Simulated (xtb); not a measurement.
xtb input (GFN1-xTB):

```bash
xtb mol.xyz --gfn 1 --opt tight --chrg 0 --uhf 0
```
mol.xyz:
```
2

Al    -0.00000000    -0.00000000    -0.68384703
F      0.00000000     0.00000000     0.98777904
```

Output:

```
           -------------------------------------------------
          |                Calculation Setup                |
           -------------------------------------------------

           -------------------------------------------------
          |                 G F N 1 - x T B                 |
           -------------------------------------------------

        Reference                      10.1021/acs.jctc.7b00118
      * Hamiltonian:
        H0-scaling (s, p, d)           1.850000    2.250000    2.000000
        zeta-weighting                 0.000000
      * Dispersion:
        s8                             2.400000
        a1                             0.630000
        a2                             5.000000
        s9                             0.000000
      * Repulsion:
        kExp                           1.500000
        rExp                           1.000000
      * Coulomb:
        alpha                          2.000000
        third order                    atomic
        anisotropic                    false
      * Halogen bond correction:
        rad-scale                      1.300000
        damping                        0.440000

          ...................................................
          :                      SETUP                      :
          :.................................................:
          :  # basis functions                  14          :
          :  # atomic orbitals                  13          :
          :  # shells                            5          :
          :  # electrons                        10          :
          :  # halogen bonds                     0          :
          :  max. iterations                   250          :
          :  Hamiltonian                  GFN1-xTB          :
          :  restarted?                      false          :
          :  GBSA solvation                  false          :
          :  PC potential                    false          :
          :  electronic temp.          300.0000000     K    :
          :  accuracy                    1.0000000          :
          :  -> integral cutoff          0.2500000E+02      :
          :  -> integral neglect         0.1000000E-07      :
          :  -> SCF convergence          0.1000000E-05 Eh   :
          :  -> wf. convergence          0.2000000E-04 e    :
          :  Broyden damping             0.4000000          :
          :  net charge                          0          :
          :  unpaired electrons                  0          :
          ...................................................

 iter      E             dE          RMSdq      gap      omega  full diag
   1     -6.5276209 -0.652762E+01  0.481E+00    8.66       0.0  T
   2     -6.5276593 -0.384007E-04  0.285E+00    8.63       1.0  T
   3     -6.5276591  0.185348E-06  0.450E-02    8.62       1.6  T
   4     -6.5276599 -0.794425E-06  0.525E-04    8.62     134.7  T
   5     -6.5276599 -0.440457E-10  0.107E-04    8.62     659.6  T
   6     -6.5276599 -0.186517E-13  0.148E-07    8.62  100000.0  T

[...]
         8                         -0.0825405              -2.2460
         9                         -0.0825405              -2.2460
        10                         -0.0700457              -1.9060
       ...                                ...                  ...
        13                          0.2723925               7.4122
      -------------------------------------------------------------
                  HL-Gap            0.3159568 Eh            8.5976 eV
             Fermi-level           -0.2857372 Eh           -7.7753 eV

 SCC (total)                   0 d,  0 h,  0 min,  0.001 sec
 SCC setup                      ...        0 min,  0.000 sec (  3.966%)
 Dispersion                     ...        0 min,  0.000 sec (  0.757%)
 classical contributions        ...        0 min,  0.000 sec (  0.306%)
 integral evaluation            ...        0 min,  0.001 sec ( 43.833%)
 iterations                     ...        0 min,  0.000 sec ( 13.050%)
 molecular gradient             ...        0 min,  0.000 sec ( 32.837%)
 printout                       ...        0 min,  0.000 sec (  4.584%)

         :::::::::::::::::::::::::::::::::::::::::::::::::::::
         ::                     SUMMARY                     ::
         :::::::::::::::::::::::::::::::::::::::::::::::::::::
         :: total energy              -6.521395941164 Eh    ::
         :: gradient norm              0.000002452413 Eh/a0 ::
         :: HOMO-LUMO gap              8.597623416748 eV    ::
         ::.................................................::
         :: SCC energy                -6.526306015607 Eh    ::
         :: -> electrostatic           0.032933320674 Eh    ::
         :: repulsion energy           0.005075780612 Eh    ::
         :: dispersion energy         -0.000165706169 Eh    ::
         :: halogen bond corr.         0.000000000000 Eh    ::
         :: add. restraining           0.000000000000 Eh    ::
         :: total charge               0.000000000000 e     ::
         :::::::::::::::::::::::::::::::::::::::::::::::::::::

           -------------------------------------------------
          |                Property Printout                |
           -------------------------------------------------

    * Orbital Energies and Occupations

         #    Occupation            Energy/Eh            Energy/eV
      -------------------------------------------------------------
         1        2.0000           -0.7815314             -21.2666
         2        2.0000           -0.5139003             -13.9839
         3        2.0000           -0.4883312             -13.2882
         4        2.0000           -0.4883312             -13.2882
         5        2.0000           -0.4437156             -12.0741 (HOMO)
         6                         -0.1277588              -3.4765 (LUMO)
         7                         -0.1277588              -3.4765
         8                         -0.0825405              -2.2460
         9                         -0.0825405              -2.2460
        10                         -0.0700457              -1.9060
        11                         -0.0333202              -0.9067
        12                         -0.0333202              -0.9067
        13                          0.2723925               7.4122
      -------------------------------------------------------------
                  HL-Gap            0.3159568 Eh            8.5976 eV
             Fermi-level           -0.2857372 Eh           -7.7753 eV

  Mulliken/CM5 charges         n(s)   n(p)   n(d)
     1Al    0.38399  0.37049   1.956  0.487  0.173
     2F    -0.38399 -0.37049   1.767  5.617  0.000

Wiberg/Mayer (AO) data.
largest (>0.10) Wiberg bond orders for each atom

 ---------------------------------------------------------------------------
     #   Z sym  total        # sym  WBO       # sym  WBO       # sym  WBO
 ---------------------------------------------------------------------------
     1  13 Al   1.103 --     2 F    1.103
     2   9 F    1.103 --     1 Al   1.103
 ---------------------------------------------------------------------------

Topologies differ in total number of bonds
Writing topology from bond orders to xtbtopo.mol

 dipole moment from electron density (au)
     X       Y       Z
   0.0000   0.0000  -1.4556  total (Debye):    3.700

           -------------------------------------------------
          |                Geometry Summary                 |
           -------------------------------------------------

      molecular mass/u    :       45.9799417
   center of mass at/Å    :        0.0000000       0.0000000       0.0038259
  moments of inertia/u·Å² :        0.0000000E+00   0.3246466E+02   0.3246466E+02
rotational constants/cm⁻¹ :             Infinity   0.5192610E+00   0.5192610E+00

 * 1 selected distances

     #   Z          #   Z                                           value/Å
     0   0      0   0                                     0.0000000 (max)

 * 0 distinct bonds (by element types)

   Z      Z             #   av. dist./Å        max./Å        min./Å

optimized geometry written to: xtbopt.xyz

           -------------------------------------------------
          | TOTAL ENERGY               -6.521395941164 Eh   |
          | GRADIENT NORM               0.000002452413 Eh/α |
          | HOMO-LUMO GAP               8.597623416748 eV   |
Note: The following floating-point exceptions are signalling: IEEE_DIVIDE_BY_ZERO IEEE_DENORMAL
normal termination of xtb
           -------------------------------------------------

------------------------------------------------------------------------
------------------------------------------------------------------------
 total:
 SCF:
 ANC optimizer:
```
